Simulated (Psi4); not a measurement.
pentachlorodisilane (HCl5Si2), singlet, geometry from GFN2-xTB; MP2/STO-3G in Psi4.

Here is a job for Psi4.
```
memory 2 GB

molecule mol {
0 1
  Cl    1.890461   -1.956794    0.615310
  Si    1.412863   -0.235831   -0.306890
  Cl    2.418631    1.271508    0.562936
  Si   -0.888800    0.141942   -0.211094
  Cl   -1.627867    0.255634    1.668279
  Cl   -1.348864    1.874072   -1.154437
  Cl   -1.874488   -1.347419   -1.166197
  H     1.879260   -0.334562   -1.688356
}

set basis sto-3g
set reference uhf

energy('mp2')
print_variables()
```

Q: What does Psi4 print? Leave out banner, timings and long lists.

A: 
```
    SCF Algorithm Type (re)set to DF.

   => Loading Basis Set <=

    Name: STO-3G
    Role: ORBITAL
    Keyword: BASIS

         ---------------------------------------------------------
                                   SCF
               by Justin Turney, Rob Parrish, Andy Simmonett
                          and Daniel G. A. Smith
                              UHF Reference
         ---------------------------------------------------------

  ==> Geometry <==

    Molecular point group: c1
    Full point group: C1

    Geometry (in Angstrom), charge = 0, multiplicity = 1:

       Center              X                  Y                   Z               Mass
    ------------   -----------------  -----------------  -----------------  -----------------
         CL           1.900822778743    -1.958640838189     0.605833809971    34.968852682000
         SI           1.423224778743    -0.237677838189    -0.316366190029    27.976926534650
         CL           2.428992778743     1.269661161811     0.553459809971    34.968852682000
         SI          -0.878438221257     0.140095161811    -0.220570190029    27.976926534650
         CL          -1.617505221257     0.253787161811     1.658802809971    34.968852682000
         CL          -1.338502221257     1.872225161811    -1.163913190029    34.968852682000
         CL          -1.864126221257    -1.349265838189    -1.175673190029    34.968852682000
         H            1.889621778743    -0.336408838189    -1.697832190029     1.007825032230

  Running in c1 symmetry.

  Rotational constants: A =      0.02962  B =      0.01831  C =      0.01535 [cm^-1]
  Rotational constants: A =    888.01738  B =    549.00639  C =    460.15006 [MHz]
  Nuclear repulsion =  940.553828188686225

  Charge       = 0
  Multiplicity = 1
  Electrons    = 114
  Nalpha       = 57
  Nbeta        = 57

  ==> Algorithm <==

  SCF Algorithm Type is DF.
  DIIS enabled.
  MOM disabled.
  Fractional occupation disabled.
  Guess Type is SAD.
  Energy threshold   = 1.00e-08
  Density threshold  = 1.00e-08
  Integral threshold = 1.00e-12

  ==> Primary Basis <==

  Basis Set: STO-3G
    Blend: STO-3G
    Number of shells: 36
    Number of basis functions: 64
    Number of Cartesian functions: 64
    Spherical Harmonics?: true
    Max angular momentum: 1

   => Loading Basis Set <=

    Name: (STO-3G AUX)
    Role: JKFIT
    Keyword: DF_BASIS_SCF

  ==> Integral Setup <==

  SCF_SUBTYPE=INCORE selected. In-core MEM_DF algorithm will be used.
  Using in-core AOs.

  ==> MemDFJK: Density-Fitted J/K Matrices <==

    J tasked:                   Yes
    K tasked:                   Yes
    wK tasked:                   No
    Algorithm:                 Core
    Schwarz Cutoff:           1E-12
    Mask sparsity (%):      19.9707
    Fitting Condition:        1E-10

   => Auxiliary Basis Set <=

  Basis Set: (STO-3G AUX)
    Blend: DEF2-UNIVERSAL-JKFIT
    Number of shells: 272
    Number of basis functions: 914
    Number of Cartesian functions: 1105
    Spherical Harmonics?: true
    Max angular momentum: 4

  Minimum eigenvalue in the overlap matrix is 2.9190528627E-01.
  Reciprocal condition number of the overlap matrix is 1.5297770300E-01.
    Using symmetric orthogonalization.

  ==> Pre-Iterations <==

  SCF Guess: Superposition of Atomic Densities via on-the-fly atomic UHF (no occupation information).

   -------------------------
    Irrep   Nso     Nmo
   -------------------------
     A         64      64
   -------------------------
    Total      64      64
   -------------------------

  ==> Iterations <==

                           Total Energy        Delta E     RMS |[F,P]|

   @DF-UHF iter SAD: -2842.72715650531154   -2.84273e+03   0.00000e+00
   @DF-UHF iter   1: -2844.76424137167305   -2.03708e+00   6.86330e-03 ADIIS/DIIS
   @DF-UHF iter   2: -2844.96025632398187   -1.96015e-01   1.77375e-03 ADIIS/DIIS
   @DF-UHF iter   3: -2844.97063337636337   -1.03771e-02   2.21845e-04 ADIIS/DIIS
[...]
    Alpha Virtual:

[...]
      64A      0.476386

    Beta Occupied:

[...]
    Beta Virtual:

[...]
      64A      0.476386

    Final Occupation by Irrep:
              A
    DOCC [    57 ]
    SOCC [     0 ]
    NA   [    57 ]
    NB   [    57 ]

  @DF-UHF Final Energy: -2844.97098582471654

   => Energetics <=

    Nuclear Repulsion Energy =            940.5538281886862251
    One-Electron Energy =               -5819.2358449278435728
    Two-Electron Energy =                2033.7110309144406983
    Total Energy =                      -2844.9709858247160810

  UHF NO Occupations:
  HONO-2 :   55  A 2.0000000
  HONO-1 :   56  A 2.0000000
  HONO-0 :   57  A 2.0000000
  LUNO+0 :   58  A 0.0000000
  LUNO+1 :   59  A 0.0000000
  LUNO+2 :   60  A -0.0000000
  LUNO+3 :   61  A -0.0000000

Computation Completed

Properties will be evaluated at   0.000000,   0.000000,   0.000000 [a0]

Properties computed using the SCF density matrix

 Multipole Moments:

 ------------------------------------------------------------------------------------
     Multipole            Electronic (a.u.)      Nuclear  (a.u.)        Total (a.u.)
 ------------------------------------------------------------------------------------

 L = 1.  Multiply by 2.5417464519 to convert [e a0] to [Debye]
 Dipole X            :         -1.7813044            2.2321932            0.4508888
 Dipole Y            :          0.3123326           -0.3978451           -0.0855124
 Dipole Z            :          1.2780969           -2.0414157           -0.7633188
 Magnitude           :                                                    0.8906563

 ------------------------------------------------------------------------------------

  //>>>>>>>>>>>>>>>>>>>>>>>>>>>>>>>>>>>//
  //               DFMP2               //
  //<<<<<<<<<<<<<<<<<<<<<<<<<<<<<<<<<<<//

   => Loading Basis Set <=

    Name: (STO-3G AUX)
    Role: RIFIT
    Keyword: DF_BASIS_MP2

	 --------------------------------------------------------
	                          DF-MP2
	      2nd-Order Density-Fitted Moller-Plesset Theory

	        Rob Parrish, Justin Turney, Andy Simmonett,
	           Ed Hohenstein, and C. David Sherrill
	 --------------------------------------------------------

	 --------------------------------------------------------
	                 NBF =    64, NAUX =   448
	 --------------------------------------------------------
	   CLASS    FOCC     OCC    AOCC    AVIR     VIR    FVIR
	   ALPHA       0      57      57       7       7       0
	    BETA       0      57      57       7       7       0
	 --------------------------------------------------------

	-----------------------------------------------------------
	 ==================> DF-MP2 Energies <====================
	-----------------------------------------------------------
	 Reference Energy          =   -2844.9709858247165357 [Eh]
	 Singles Energy            =      -0.0000000000000000 [Eh]
	 Same-Spin Energy          =      -0.0147896264487393 [Eh]
	 Opposite-Spin Energy      =      -0.0790803972153766 [Eh]
	 Correlation Energy        =      -0.0938700236641159 [Eh]
	 Total Energy              =   -2845.0648558483808301 [Eh]
	-----------------------------------------------------------
	 ================> DF-SCS-MP2 Energies <==================
	-----------------------------------------------------------
	 SCS Same-Spin Scale       =       0.3333333333333333 [-]
	 SCS Opposite-Spin Scale   =       1.2000000000000000 [-]
	 SCS Same-Spin Energy      =      -0.0049298754829131 [Eh]
	 SCS Opposite-Spin Energy  =      -0.0948964766584519 [Eh]
	 SCS Correlation Energy    =      -0.0998263521413650 [Eh]
	 SCS Total Energy          =   -2845.0708121768579986 [Eh]
	-----------------------------------------------------------

  Variable Map:
  ----------------------------------------------------------------------------
[...]
  Array Variable Map:
  ----------------------------------------------------------------------------
[...]
[...]
```
